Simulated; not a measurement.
# The Al2Te2 bilayer (AB) between two gates, part 2 of 3

How do the bands of the Al2Te2 bilayer (AB) follow a displacement field between two gates?

Plane-wave DFT, PBE-D3(BJ), built-in PAW.

So far. Step 2 (Relaxing the slab): The lattice constant a goes from 4.087 to 4.063 Å.

## 3. Gated layer, displacement field 0, start network

The slab is cut off from its images along the normal. Two sheets of opposite charge stand for the gates, so the stack stays neutral in a displacement field; barriers ahead of the sheets keep electrons from leaking to them. The uncharged case sets the zero.

input.yaml reads:

```yaml
crystal:
  lattice:
    - [4.0628259816, 0.0, 0.0]
    - [-2.0314129908, 3.5185105112, 0.0]
    - [0.0, 0.0, 56.3500166884]
  atoms:
    - { symbol: Te, position: [0.3333333333, 0.6666666667, 0.3788818754] }
    - { symbol: Al, position: [0.0, 0.0, 0.4017634299] }
    - { symbol: Al, position: [0.0, 0.0, 0.4469886323] }
    - { symbol: Te, position: [0.3333333333, 0.6666666667, 0.4698366778] }
    - { symbol: Te, position: [0.6666666667, 0.3333333333, 0.5301397265] }
    - { symbol: Al, position: [0.3333333333, 0.6666666667, 0.5530134162] }
    - { symbol: Al, position: [0.3333333333, 0.6666666667, 0.5982347096] }
    - { symbol: Te, position: [0.6666666667, 0.3333333333, 0.6211181246] }
  periodic: [true, true, false]
  symmetry: { detect: true }
kpoints:
  mp_grid: { grid: [24, 24, 1] }
  band_path:
    path: [[0, 0, 0], [0.5, 0, 0], [0.33333333, 0.33333333, 0], [0, 0, 0]]
    npoints: 16
hamiltonian:
  xc: pbe
  dispersion: d3bj
scf:
  occupations: { method: fermi_dirac, width: 0.02585 }
  convergence: { dr2_threshold: 1.0e-10 }
output:
  forces: true
  eigenvalues: true
  dos: { projected: true, e_range: [-3, 3], de: 0.01 }
  write_potential: true
  write_density: true
  volumetric_format: npy
  elf: true
external_charges:
  - { charge: 0, barrier: 10, axis: 3, height: 38.5, sigma: 0.25 }
  - { charge: 0, barrier: 10, axis: 3, height: 17.85, sigma: 0.25 }
```

Launch:

```bash
$ dft run input.yaml --threads 4 --pin off --max-ram 8192MiB --backend cpu --events-out ev --progress --plain --runs-dir out
```

Numbers of over 12 decimals in the logs are rounded to 6 here.

What it wrote:

```text
[...]
Crystal: 8 atoms, lattice volume = 805.529 Å³
Basis set: ecut = 420 eV, 15753 PW (Γ), exchange–correlation on 60×60×768 points (8 copies of the dense FFT grid, shifted against one another)
Bands: 46, of which v1, the nominal top of the filled ones, is band 38 counted from 1 (37 counted from 0)
Symmetry: 6 space group operations
[...]
k-points: 61 of 576 (time reversal used)
[...]
SCF iter   1: F=—  HF=-30074.968812 eV  |F-HF|=—  |Δ(HF+E_count)|=         —  Δρ=9.52e-4  dr2=1.89e-2  ethr=1.77e-3  ⟨swp⟩=18.0  Hψ=20166  notcnv=0  defer=1
[...]
SCF iter  13: F=-30074.971798 eV  HF=-30074.971798 eV  |F-HF|=1.57e-9  |Δ(HF+E_count)|=  7.28e-12  Δρ=5.47e-8  dr2=3.93e-11  ethr=1.00e-12  ⟨swp⟩=22.2  Hψ=24230  notcnv=0
SCF 1 converged in 13 iterations: F = -30074.971798 eV  dr2 = 3.93e-11
[...]
NSCF: frozen V_eff on 49 k-points
WARN: The output density's exchange-correlation potential varies sharply where the density is thin. Do not read a vacuum level from v_tot or v_xc, or from such a field of the output density. On a cell that repeats whose density bears no net charge and no dipole along the vacuum's axis use v_es (v_loc + v_h of the components); under efield.dipole_correction with no amplitude use v_es + v_field, which holds any externa [...]
SCF converged after 13 iterations
Free energy (F): -30074.971798 eV
[...]
Internal energy: -30074.971798 eV  (E = F + TS)
E sigma→0 (E₀):  -30074.971798 eV
Fermi energy:    -4.212776 eV
[...]
--- Forces (eV/Å), atoms and charges each counted from 1 ---
  atom   1  Te     0.00000000     0.00000000     0.01341082
  atom   2  Al     0.00000000    -0.00000000     0.00253752
  atom   3  Al     0.00000000    -0.00000000     0.00036596
  atom   4  Te    -0.00000000    -0.00000000    -0.00059361
  atom   5  Te    -0.00000000     0.00000000     0.00048772
  atom   6  Al     0.00000000    -0.00000000    -0.00027363
  atom   7  Al     0.00000000    -0.00000000    -0.00253512
  atom   8  Te    -0.00000000    -0.00000000    -0.01341165
  external charge   1     0.00000000     0.00000000     0.01593440
  external charge   2     0.00000000     0.00000000    -0.01592200
  max |Σ_I F_I| component, the external charges' with the atoms': 4.10e-7 eV/Å
--- Band table (eV; the first three rows and the last of 61) ---
  k-point 0: bands = [... 34 lower, -5.6400, -5.5843, -5.5843, -4.9345, -2.6947, -2.4055, -2.3813, -2.3142, ... 4 higher]
  k-point 1: bands = [... 34 lower, -5.6688, -5.6105, -5.5886, -4.9196, -2.5571, -2.2912, -2.2692, -2.1973, ... 4 higher]
  k-point 2: bands = [... 34 lower, -5.7502, -5.6856, -5.5437, -4.9119, -2.2519, -2.1277, -2.0543, -2.0138, ... 4 higher]
  k-point 60: bands = [... 34 lower, -6.7402, -6.6373, -6.5266, -6.3819, -3.4723, -3.3847, -2.0979, -2.0901, ... 4 higher]
```

It took 2.4 min on 4 threads of Arm Neoverse V1, shared host; peak memory 2.4 GiB; 9.3 min of CPU time.

In the SCF lines HF is the Harris–Foulkes energy and dr2 the Hartree energy of the density residual, in eV; the loop may stop once dr2 is under the threshold and the program's other checks hold. Hψ counts applications of the Hamiltonian.

Numbers from this step:

| Quantity | Value |
| --- | --- |
| gap on the k-mesh | 1.371 eV |
| gap along the path | 1.371 eV |
| smallest direct gap along the path | 2.236 eV |
| gap, the smaller of path and mesh | 1.371 eV |
| potential beyond the upper barrier and gate, less the barrier, from the Fermi level | 4.199 eV |

Running mean over a fixed 2.8 Å (it still follows the layers) of the planar mean; beyond a gate it holds the 10 eV model barrier. Table of electron's electrostatic potential energy less the Fermi level by z:

| z (Å) | electron's electrostatic potential energy less the Fermi level (eV) |
| --- | --- |
| 4 | 14.2 |
| 5 | 14.2 |
| 6 | 14.2 |
| 7 | 14.2 |
| 8 | 14.2 |
| 9 | 14.2 |
| 10 | 14.2 |
| 11 | 14.2 |
| 12 | 14.2 |
| 13 | 14.2 |
| 14 | 14.2 |
| 15 | 14.2 |
| 16 | 14.2 |
| 17 | 12.3 |
| 18 | 8.67 |
| 19 | 4.73 |
| 20 | 1.92 |
| 21 | -1.04 |
| 22 | -2.71 |
| 23 | -1.84 |
| 24 | -0.989 |
| 25 | -1.96 |
| 26 | -2.72 |
| 27 | -0.582 |
| 28 | 0.790 |
| 29 | 0.486 |
| 30 | -2.27 |
| 31 | -2.25 |
| 32 | -1.31 |
| 33 | -1.48 |
| 34 | -2.38 |
| 35 | -1.97 |
| 36 | 1.15 |
| 37 | 3.30 |
| 38 | 7.34 |
| 39 | 11.0 |
| 40 | 14.0 |
| 41 | 14.2 |
| 42 | 14.2 |
| 43 | 14.2 |
| 44 | 14.2 |
| 45 | 14.2 |
| 46 | 14.2 |
| 47 | 14.2 |
| 48 | 14.2 |
| 49 | 14.2 |
| 50 | 14.2 |
| 51 | 14.2 |
| 52 | 14.2 |

The density of states has structure finer than the step of the table below, so its rows give means over 0.1 eV, whole bins alone (the curve runs from -3 to 2.41 eV). Peaks (eV: height): -2.68: 15.3, -2.49: 12.5, -2.40: 14.5, -2.32: 10.4, -2.11: 10.1, -1.29: 11.6, 2.13: 13.6.

Density of states against energy, zero at the Fermi level of the run, which the smearing sets inside the gap; means over each step:

| energy (eV) | density of states (states/eV a cell) |
| --- | --- |
| -2.9 | 6.40 |
| -2.8 | 6.81 |
| -2.7 | 10.1 |
| -2.6 | 9.33 |
| -2.5 | 9.69 |
| -2.4 | 11.6 |
| -2.3 | 7.99 |
| -2.2 | 7.34 |
| -2.1 | 8.76 |
| -2.0 | 5.90 |
| -1.9 | 5.12 |
| -1.8 | 4.73 |
| -1.7 | 4.42 |
| -1.6 | 4.08 |
| -1.5 | 3.52 |
| -1.4 | 3.25 |
| -1.3 | 5.63 |
| -1.2 | 0.865 |
| -1.1 | 0.864 |
| -1.0 | 0.902 |
| -0.9 | 0.977 |
| -0.8 | 1.18 |
| -0.7 | 1.81 |
| -0.6 | 0 |
| -0.5 | 0 |
| -0.4 | 0 |
| -0.3 | 0 |
| -0.2 | 0 |
| -0.1 | 0 |
| 0.0 | 0 |
| 0.1 | 0 |
| 0.2 | 0 |
| 0.3 | 0 |
| 0.4 | 0 |
| 0.5 | 0 |
| 0.6 | 0 |
| 0.7 | 0.814 |
| 0.8 | 2.52 |
| 0.9 | 3.43 |
| 1.0 | 4.01 |
| 1.1 | 5.27 |
| 1.2 | 5.36 |
| 1.3 | 4.52 |
| 1.4 | 4.27 |
| 1.5 | 4.13 |
| 1.6 | 4.15 |
| 1.7 | 4.28 |
| 1.8 | 4.14 |
| 1.9 | 4.57 |
| 2.0 | 5.37 |
| 2.1 | 7.53 |
| 2.2 | 4.85 |
| 2.3 | 4.85 |

Projected DOS per atom over height of the atomic layer and energy from the Fermi level. Layers: Te Al Al Te Te Al Al Te from below.

Values in states/eV, 22 rows by 8 columns, each cell a mean:
```
0.37 0.70 0.71 0.37 0.39 0.75 0.73 0.40
0.44 0.90 0.97 0.46 0.44 0.93 0.91 0.45
0.34 0.67 0.68 0.35 0.33 0.65 0.63 0.31
0.34 0.62 0.62 0.35 0.33 0.61 0.60 0.33
0.37 0.61 0.60 0.37 0.37 0.62 0.67 0.40
0.45 0.65 0.66 0.44 0.46 0.70 0.69 0.45
0.22 0.33 0.38 0.22 0.27 0.47 0.36 0.24
0.01 0.01 0.02 0.01 0.01 0.02 0.02 0.01
0.00 0.00 0.00 0.00 0.00 0.00 0.00 0.00
0.00 0.00 0.00 0.00 0.00 0.00 0.00 0.00
0.00 0.00 0.00 0.00 0.00 0.00 0.00 0.00
0.00 0.00 0.00 0.00 0.00 0.00 0.00 0.00
0.11 0.06 0.05 0.15 0.14 0.05 0.05 0.10
0.14 0.09 0.09 0.21 0.18 0.08 0.08 0.11
0.19 0.12 0.13 0.23 0.19 0.11 0.09 0.15
0.69 0.33 0.38 0.61 0.62 0.38 0.33 0.68
0.74 0.33 0.33 0.70 0.67 0.32 0.32 0.73
0.81 0.44 0.44 0.87 0.83 0.43 0.41 0.84
1.17 0.62 0.64 1.28 1.13 0.75 0.73 1.34
2.12 0.53 0.72 1.88 2.03 0.62 0.46 1.51
1.95 0.54 0.53 1.66 1.64 0.51 0.54 2.17
1.16 0.41 0.36 1.12 1.18 0.37 0.43 1.30
```
Columns: height of the atomic layer (Å) from 21.4 to 35 (not evenly spaced); rows upwards: energy from the Fermi level (eV) from -2.98 to 2.42.

The electronic bands at the labelled points (eV, zero at the Fermi level of the run, which the smearing sets inside the gap):

| point | band 35 | band 36 | band 37 | band 38 | band 39 | band 40 | band 41 | band 42 |
| --- | --- | --- | --- | --- | --- | --- | --- | --- |
| Γ | -1.43 | -1.37 | -1.37 | -0.72 | 1.52 | 1.81 | 1.83 | 1.90 |
| halfway | -2.11 | -2.02 | -1.36 | -1.08 | 1.16 | 1.34 | 1.92 | 1.99 |
| M | -2.53 | -2.51 | -2.26 | -2.14 | 0.67 | 0.77 | 1.11 | 1.26 |
| halfway | -2.56 | -2.41 | -2.22 | -2.12 | 1.09 | 1.17 | 1.75 | 1.98 |
| K | -2.53 | -2.42 | -2.31 | -2.17 | 0.74 | 0.83 | 2.11 | 2.12 |
| halfway | -2.65 | -2.56 | -1.35 | -1.18 | 1.76 | 1.84 | 2.47 | 2.59 |
| Γ | -1.43 | -1.37 | -1.37 | -0.72 | 1.52 | 1.81 | 1.83 | 1.90 |

Valence density in the ca plane at fractional y = 0.667, with atoms of Te and Al within 0.2 Å of it. It is the smooth field of the valence electrons, not physical close to the nuclei.

Values in units of 1e0 e/Å³, 6 rows by 16 columns, each cell a mean:
```
0.0 0.0 0.0 0.0 0.0 0.0 0.0 0.1 0.1 0.1 0.1 0.1 0.1 0.0 0.0 0.2
0.0 0.0 0.0 0.0 0.0 0.0 0.1 0.2 0.2 0.1 0.1 0.1 0.2 0.1 0.0 0.2
0.0 0.0 0.0 0.0 0.0 0.0 0.3 1.0 0.3 0.1 0.1 0.3 1.0 0.3 0.0 0.1
0.0 0.0 0.0 0.0 0.0 0.0 1.1 9.6 0.8 0.1 0.0 0.6 9.4 1.5 0.1 0.1
0.0 0.0 0.0 0.0 0.0 0.0 0.8 6.4 0.6 0.1 0.0 0.5 6.3 1.1 0.1 0.1
0.0 0.0 0.0 0.0 0.0 0.0 0.2 0.5 0.3 0.1 0.1 0.2 0.5 0.2 0.0 0.1
```
Columns run along c (16.0 Å, from fractional 0.25 to 0.53 of the cell), rows up along a (4.1 Å). Atoms in or near the plane, at fractional coordinates: Te at (0.38, 0.33), Te at (0.47, 0.33).

ELF in the ca plane at fractional y = 0.667, with atoms of Te and Al within 0.2 Å of it. It is the smooth field of the valence electrons, not physical close to the nuclei.

Ten even steps from '0' (0.00) to '9' (0.85), each cell a mean:
```
00000000000000001223456544565445654321004777
00000000000000000001234434676433432100015776
00000000000000000123455544565445554321004777
00000000000000124677778753333357877765102567
00000000000002468876667863111257766678510245
00000000000013689864235763100257532368820013
00000000000024799851004563000256410047940002
00000000000024799851003563000256410047940001
00000000000013689863225663000256532368820013
00000000000002478976567863111257765678510135
00000000000000135777778753333357887775201467
```
Columns run along c (16.0 Å, from fractional 0.25 to 0.53 of the cell), rows up along a (4.1 Å). Atoms in or near the plane, at fractional coordinates: Te at (0.38, 0.33), Te at (0.47, 0.33).

Electrostatic potential energy in the ca plane at fractional y = 0.667, with atoms of Te and Al within 0.2 Å of it. With pseudopotentials it is smooth inside the atoms' cores, unlike the true potential.

Ten even steps from '0' (-22 eV) to '9' (10 eV), each cell a mean:
```
99999999999766666666555445565544555666666554
99999999999766666666655445565544556666666543
99999999999766666666555445565544555666666554
99999999999766666655445555666555544456666655
99999999999766666531013556666655310135666665
99999999999766666403530356666654025303566665
99999999999766665218991256666653089931566665
99999999999766665219991256666653099931566665
99999999999766666404740356666654037503566665
99999999999766666530002556666655300025666665
99999999999766666654445555666555544456666655
```
Columns run along c (16.0 Å, from fractional 0.25 to 0.53 of the cell; values clipped at the 3rd and 97th percentile), rows up along a (4.1 Å). Atoms in or near the plane, at fractional coordinates: Te at (0.38, 0.33), Te at (0.47, 0.33).

The gap, the smaller of path and mesh, is 1.371 eV.

## 4. Gated layer, displacement field 0.905 V/nm

input.yaml: that of step 3 with these lines changed.

```diff
@@ -30,3 +30,2 @@
   eigenvalues: true
-  dos: { projected: true, e_range: [-3, 3], de: 0.01 }
   write_potential: true
@@ -34,5 +33,6 @@
   volumetric_format: npy
-  elf: true
 external_charges:
   - { charge: 0, barrier: 10, axis: 3, height: 38.5, sigma: 0.25 }
+  - { charge: -0.007148, axis: 3, height: 40.0, sigma: 0.5 }
   - { charge: 0, barrier: 10, axis: 3, height: 17.85, sigma: 0.25 }
+  - { charge: 0.007148, axis: 3, height: 16.35, sigma: 0.5 }
```

What it wrote:

```text
[...]
Crystal: 8 atoms, lattice volume = 805.529 Å³
Basis set: ecut = 420 eV, 15753 PW (Γ), exchange–correlation on 60×60×768 points (8 copies of the dense FFT grid, shifted against one another)
Bands: 46, of which v1, the nominal top of the filled ones, is band 38 counted from 1 (37 counted from 0)
Symmetry: 6 space group operations
[...]
k-points: 61 of 576 (time reversal used)
[...]
SCF iter  15: F=-30074.969256 eV  HF=-30074.969256 eV  |F-HF|=2.91e-10  |Δ(HF+E_count)|=  5.46e-11  Δρ=6.20e-8  dr2=4.37e-11  ethr=1.00e-12  ⟨swp⟩=23.7  Hψ=24429  notcnv=0
SCF 1 converged in 15 iterations: F = -30074.969256 eV  dr2 = 4.37e-11
[...]
SCF converged after 15 iterations
Free energy (F): -30074.969256 eV
[...]
Internal energy: -30074.969256 eV  (E = F + TS)
E sigma→0 (E₀):  -30074.969256 eV
Fermi energy:    -4.215889 eV
[...]
--- Forces (eV/Å), atoms and charges each counted from 1 ---
  atom   1  Te     0.00000000    -0.00000000     0.00194486
  atom   2  Al     0.00000000    -0.00000000     0.01463088
  atom   3  Al     0.00000000    -0.00000000     0.01125995
  atom   4  Te    -0.00000000    -0.00000000    -0.01101960
  atom   5  Te    -0.00000000     0.00000000    -0.01095542
  atom   6  Al     0.00000000    -0.00000000     0.01031288
  atom   7  Al     0.00000000    -0.00000000     0.00979389
  atom   8  Te    -0.00000000    -0.00000000    -0.02428566
  external charge   1     0.00000000     0.00000000     0.01511209
  external charge   2     0.00000000     0.00000000    -0.00032374
  external charge   3     0.00000000     0.00000000    -0.01679325
  external charge   4     0.00000000     0.00000000     0.00032296
  max |Σ_I F_I| component, the external charges' with the atoms': 1.64e-7 eV/Å
--- Band table (eV; the first three rows and the last of 61) ---
  k-point 0: bands = [... 34 lower, -5.6451, -5.5631, -5.5631, -4.9327, -2.7032, -2.4067, -2.3887, -2.2999, ... 4 higher]
  k-point 1: bands = [... 34 lower, -5.6730, -5.5902, -5.5894, -4.9179, -2.5660, -2.2887, -2.2797, -2.1832, ... 4 higher]
  k-point 2: bands = [... 34 lower, -5.7526, -5.6673, -5.5452, -4.9103, -2.2620, -2.1396, -2.0470, -2.0020, ... 4 higher]
  k-point 60: bands = [... 34 lower, -6.7474, -6.6917, -6.4705, -6.3890, -3.4384, -3.4219, -2.1359, -2.0579, ... 4 higher]
```

Wall time 2.5 min (4 threads); peak memory 2.1 GiB; 9.7 min of CPU time.

This step gave:

```
gap on the k-mesh                                                                   : 1.361 eV
gap along the path                                                                  : 1.361 eV
smallest direct gap along the path                                                  : 2.229 eV
gap, the smaller of path and mesh                                                   : 1.361 eV
potential beyond the upper barrier and gate, less the barrier, from the Fermi level : 4.611 eV
```

Electronic bands along the path, in eV, zero at the Fermi level of the run, which the smearing sets inside the gap:

| point | band 35 | band 36 | band 37 | band 38 | band 39 | band 40 | band 41 | band 42 |
| --- | --- | --- | --- | --- | --- | --- | --- | --- |
| Γ | -1.43 | -1.35 | -1.35 | -0.72 | 1.51 | 1.81 | 1.83 | 1.92 |
| halfway | -2.11 | -2.01 | -1.36 | -1.08 | 1.15 | 1.35 | 1.91 | 2.00 |
| M | -2.57 | -2.50 | -2.21 | -2.16 | 0.67 | 0.77 | 1.15 | 1.23 |
| halfway | -2.55 | -2.43 | -2.21 | -2.11 | 1.07 | 1.20 | 1.73 | 2.00 |
| K | -2.53 | -2.48 | -2.25 | -2.17 | 0.78 | 0.79 | 2.08 | 2.16 |
| halfway | -2.63 | -2.56 | -1.35 | -1.17 | 1.74 | 1.87 | 2.47 | 2.59 |
| Γ | -1.43 | -1.35 | -1.35 | -0.72 | 1.51 | 1.81 | 1.83 | 1.92 |

The gap, the smaller of path and mesh, is 1.361 eV.

## 5. Gated layer, displacement field 1.81 V/nm

input.yaml: that of step 4 with these lines changed.

```diff
@@ -35,4 +35,4 @@
   - { charge: 0, barrier: 10, axis: 3, height: 38.5, sigma: 0.25 }
-  - { charge: -0.007148, axis: 3, height: 40.0, sigma: 0.5 }
+  - { charge: -0.014295, axis: 3, height: 40.0, sigma: 0.5 }
   - { charge: 0, barrier: 10, axis: 3, height: 17.85, sigma: 0.25 }
-  - { charge: 0.007148, axis: 3, height: 16.35, sigma: 0.5 }
+  - { charge: 0.014295, axis: 3, height: 16.35, sigma: 0.5 }
```

What it wrote:

```text
[...]
Crystal: 8 atoms, lattice volume = 805.529 Å³
Basis set: ecut = 420 eV, 15753 PW (Γ), exchange–correlation on 60×60×768 points (8 copies of the dense FFT grid, shifted against one another)
Bands: 46, of which v1, the nominal top of the filled ones, is band 38 counted from 1 (37 counted from 0)
Symmetry: 6 space group operations
[...]
k-points: 61 of 576 (time reversal used)
[...]
--- Band table (eV; the first three rows and the last of 61) ---
  k-point 0: bands = [... 34 lower, -5.6387, -5.5045, -5.5045, -4.9250, -2.7315, -2.4506, -2.3753, -2.2479, ... 4 higher]
  k-point 1: bands = [... 34 lower, -5.6629, -5.5918, -5.5325, -4.9098, -2.5962, -2.3324, -2.2656, -2.1306, ... 4 higher]
  k-point 2: bands = [... 34 lower, -5.7461, -5.6118, -5.5538, -4.9016, -2.2984, -2.1787, -2.0324, -1.9506, ... 4 higher]
  k-point 60: bands = [... 34 lower, -6.7672, -6.7470, -6.4139, -6.3816, -3.4934, -3.3732, -2.1834, -2.0231, ... 4 higher]
[key lines of the parts left out:]
SCF converged after 16 iterations
Free energy (F): -30074.961239 eV
Fermi energy:    -4.229074 eV
```

Wall time 2.6 min (4 threads); peak memory 2.1 GiB.

Electronic bands along the path, in eV, zero at the Fermi level of the run, which the smearing sets inside the gap:

| point | band 35 | band 36 | band 37 | band 38 | band 39 | band 40 | band 41 | band 42 |
| --- | --- | --- | --- | --- | --- | --- | --- | --- |
| Γ | -1.41 | -1.28 | -1.28 | -0.70 | 1.50 | 1.78 | 1.85 | 1.98 |
| halfway | -2.09 | -1.95 | -1.36 | -1.04 | 1.14 | 1.38 | 1.88 | 2.06 |
| M | -2.59 | -2.44 | -2.17 | -2.15 | 0.64 | 0.80 | 1.18 | 1.25 |
| halfway | -2.54 | -2.44 | -2.19 | -2.07 | 1.04 | 1.25 | 1.71 | 2.04 |
| K | -2.54 | -2.52 | -2.18 | -2.15 | 0.74 | 0.86 | 2.05 | 2.21 |
| halfway | -2.57 | -2.54 | -1.37 | -1.13 | 1.71 | 1.92 | 2.46 | 2.56 |
| Γ | -1.41 | -1.28 | -1.28 | -0.70 | 1.50 | 1.78 | 1.85 | 1.98 |

The gap, the smaller of path and mesh, is 1.315 eV.

## 6. Gated layer, displacement field 2.71 V/nm

input.yaml: that of step 5 with these lines changed.

```diff
@@ -35,4 +35,4 @@
   - { charge: 0, barrier: 10, axis: 3, height: 38.5, sigma: 0.25 }
-  - { charge: -0.014295, axis: 3, height: 40.0, sigma: 0.5 }
+  - { charge: -0.021443, axis: 3, height: 40.0, sigma: 0.5 }
   - { charge: 0, barrier: 10, axis: 3, height: 17.85, sigma: 0.25 }
-  - { charge: 0.014295, axis: 3, height: 16.35, sigma: 0.5 }
+  - { charge: 0.021443, axis: 3, height: 16.35, sigma: 0.5 }
```

What it wrote:

```text
[...]
Crystal: 8 atoms, lattice volume = 805.529 Å³
Basis set: ecut = 420 eV, 15753 PW (Γ), exchange–correlation on 60×60×768 points (8 copies of the dense FFT grid, shifted against one another)
Bands: 46, of which v1, the nominal top of the filled ones, is band 38 counted from 1 (37 counted from 0)
Symmetry: 6 space group operations
[...]
k-points: 61 of 576 (time reversal used)
[...]
--- Band table (eV; the first three rows and the last of 61) ---
  k-point 0: bands = [... 34 lower, -5.6137, -5.4405, -5.4405, -4.9118, -2.7746, -2.4997, -2.3526, -2.1897, ... 4 higher]
  k-point 1: bands = [... 34 lower, -5.6113, -5.5828, -5.4689, -4.8958, -2.6415, -2.3817, -2.2413, -2.0721, ... 4 higher]
  k-point 2: bands = [... 34 lower, -5.7228, -5.5686, -5.5492, -4.8866, -2.3511, -2.2238, -2.0083, -1.8940, ... 4 higher]
  k-point 60: bands = [... 34 lower, -6.8031, -6.7975, -6.3626, -6.3571, -3.5495, -3.3266, -2.2323, -1.9946, ... 4 higher]
[key lines of the parts left out:]
SCF converged after 16 iterations
Free energy (F): -30074.947746 eV
Fermi energy:    -4.245024 eV
```

The job ended after 2.6 min (4 threads; peak memory 2.1 GiB).

Electronic bands along the path, in eV, zero at the Fermi level of the run, which the smearing sets inside the gap:

| point | band 35 | band 36 | band 37 | band 38 | band 39 | band 40 | band 41 | band 42 |
| --- | --- | --- | --- | --- | --- | --- | --- | --- |
| Γ | -1.37 | -1.20 | -1.20 | -0.67 | 1.47 | 1.75 | 1.89 | 2.06 |
| halfway | -2.06 | -1.87 | -1.38 | -1.00 | 1.11 | 1.43 | 1.85 | 2.12 |
| M | -2.56 | -2.37 | -2.17 | -2.08 | 0.61 | 0.83 | 1.18 | 1.30 |
| halfway | -2.56 | -2.45 | -2.15 | -2.01 | 1.00 | 1.32 | 1.68 | 2.08 |
| K | -2.56 | -2.55 | -2.12 | -2.11 | 0.70 | 0.92 | 2.01 | 2.25 |
| halfway | -2.52 | -2.48 | -1.39 | -1.08 | 1.67 | 1.98 | 2.44 | 2.53 |
| Γ | -1.37 | -1.20 | -1.20 | -0.67 | 1.47 | 1.75 | 1.89 | 2.06 |

The gap, the smaller of path and mesh, is 1.252 eV.

[end of part 2 of 3]

[Logs are printed without paths, hosts, clocks, repeated set-up lines and the standing remarks that a program may print on its own settings, such as how far it seeks lower states.]

[Hosts, paths, dates, database ids (printed as entryN), source tags and the programs' standing remarks are cut or masked in the printed files.]

[Maps of the electrostatic potential energy from the program leave out the sawtooth potential of an applied field or a dipole correction, so their vacuum need not be flat; planar profiles and work functions include it.]
